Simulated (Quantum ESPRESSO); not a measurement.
Field gradients of SiHg₃(SF₃)₂ from a PBE PAW density (pw.x of a modified build of Quantum ESPRESSO, JTH datasets) with the all-electron reconstruction of Petrilli and co-workers, 22.5 Ha, k-mesh 4×4×5 through Γ:

```
CELL_PARAMETERS angstrom
      7.40494     0.00000     0.00000
     -3.70247     6.41287     0.00000
      0.00000     0.00000     4.90985
ATOMIC_POSITIONS crystal
  Si 0.00000 0.00000 0.50000
  Hg 0.50000 0.00000 0.00000
  Hg 0.00000 0.50000 0.00000
  Hg 0.50000 0.50000 0.00000
  S  0.33333 0.66667 0.21395
  S  0.66667 0.33333 0.78605
  F  0.11022 0.88977 0.29876
  F  0.88978 0.11022 0.70124
  F  0.11023 0.22045 0.29876
  F  0.88978 0.77955 0.70124
  F  0.77955 0.88977 0.29876
  F  0.22045 0.11023 0.70124
```
Geometry: a computed entry of the Materials Project; it was not checked against measured cells. It is SiHg3(SF3)2 in P-3m1; whether this form has been observed was not checked. Stability against distortions was not tested. Forces on the atoms reach 0.14 eV/Å at this level.

Vzz is the sum of three terms, each taken along its main axis: the smooth valence density, the ions (nucleus and frozen core) with the augmentation charges of all other spheres, and the all-electron minus smooth density in the atom's own sphere. The split hangs on the datasets.  Cores are frozen. Against all-electron runs on small test molecules, this scheme's |Vzz| missed by −3 % on S, −6 to +4 % (−29 % in KF) on F. Hg had no test against all-electron runs. Spin–orbit coupling is left out, a limit on Hg.

| site | smooth valence density | ions and other spheres | own sphere | Vzz (a.u.) |
|---|---|---|---|---|
| Hg (atoms 2, 3, 4) | 0.130 | 0.203 | (withheld) | (withheld) |
| S (atoms 5, 6) | 0.140 | -0.186 | (withheld) | (withheld) |
| F (atoms 7, 8, 9, 10, 11, 12) | -0.186 | 0.416 | (withheld) | (withheld) |

Question: What belongs in the gaps?

Answer: 
- Hg (atoms 2, 3, 4), own sphere: -7.795
- Hg (atoms 2, 3, 4), Vzz (a.u.): -7.462
- S (atoms 5, 6), own sphere: -0.627
- S (atoms 5, 6), Vzz (a.u.): -0.673
- F (atoms 7, 8, 9, 10, 11, 12), own sphere: 1.086
- F (atoms 7, 8, 9, 10, 11, 12), Vzz (a.u.): 1.317
